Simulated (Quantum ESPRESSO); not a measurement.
Convergence test for SrCa₃Si₄ (P1, 8 atoms in the cell)

```
CELL_PARAMETERS angstrom
      3.94184     0.00000     0.00000
      0.00000     4.61569     0.00000
      0.00000     0.00000    10.90440
ATOMIC_POSITIONS crystal
  Sr 0.97914 0.49577 0.14384
  Ca 0.00064 0.99808 0.63723
  Ca 0.50674 0.98870 0.36661
  Ca 0.50923 0.51946 0.86236
  Si 0.00352 0.49785 0.43663
  Si 0.99071 0.99995 0.92702
  Si 0.49553 0.00374 0.05996
  Si 0.51449 0.49645 0.56635
```

Level of theory: LDA (PZ), GBRV 1.5 ultrasoft (LDA) pseudopotentials (plane waves; Quantum ESPRESSO 7.5).

The starting cell comes from a database of computed structures (which also holds hypothetical and non-ambient phases and stackings), without a prior relaxation at this level. Its atoms were displaced at random from the sites of space group no. 25. In the base run, with a pressure of about -3 GPa the cell is away from its equilibrium volume at this level.

Held fixed: ecutwfc = 40 Ry; ecutrho = 200 Ry; occupations = smearing; smearing = marzari-vanderbilt; degauss = 0.0147 Ry; potentials = {Sr: sr_lda_v1.uspp.F.UPF, Ca: ca_lda_v1.uspp.F.UPF, Si: si_lda_v1.uspp.F.UPF}; conv_thr = 1e-08 Ry; mixing_beta = 0.3.

ΔF is the free energy per atom less that of the last row (automatic 9 8 4 1 1 1).

The series runs over K_POINTS = automatic 1 1 1 1 1 1; automatic 2 2 1 1 1 1; automatic 3 2 1 1 1 1; automatic 3 3 2 1 1 1; automatic 4 4 2 1 1 1; automatic 5 4 2 1 1 1; automatic 6 5 2 1 1 1; automatic 7 6 3 1 1 1; automatic 8 7 3 1 1 1; automatic 9 8 4 1 1 1.

### Question
From which setting on does the largest force stay within 0.01 eV/Å of the last one?

### Answer
From K_POINTS = automatic 8 7 3 1 1 1 on; the one before it is off by 0.016 eV/Å. Only the last setting checks this, so the series should go further.

### Question
From which setting on does the pressure stay within 0.2 GPa of the last one?

### Answer
From K_POINTS = automatic 2 2 1 1 1 1 on; the one before it is off by 0.49 GPa. The value it settles on is -3.2 GPa at this level of theory and with the other settings as held.

```tsv
K_POINTS	ΔF (meV/atom)	pressure (GPa)	largest force (eV/Å)	k-points	plane waves	rough core time (s)
automatic 1 1 1 1 1 1	-499.5	-3.73	2.731	1	5696	30
automatic 2 2 1 1 1 1	-58.4	-3.09	1.121	2	5722	30
automatic 3 2 1 1 1 1	-58.6	-3.17	0.757	3	5736	30
automatic 3 3 2 1 1 1	-18.0	-3.27	0.723	9	5732	50
automatic 4 4 2 1 1 1	-12.8	-3.22	0.670	16	5735	70
automatic 5 4 2 1 1 1	3.7	-3.22	0.607	20	5733	80
automatic 6 5 2 1 1 1	1.00	-3.21	0.609	30	5752	100
automatic 7 6 3 1 1 1	0.76	-3.23	0.575	63	5744	200
automatic 8 7 3 1 1 1	0.53	-3.24	0.554	84	5752	300
automatic 9 8 4 1 1 1	0.00	-3.24	0.559	144	5742	400
```
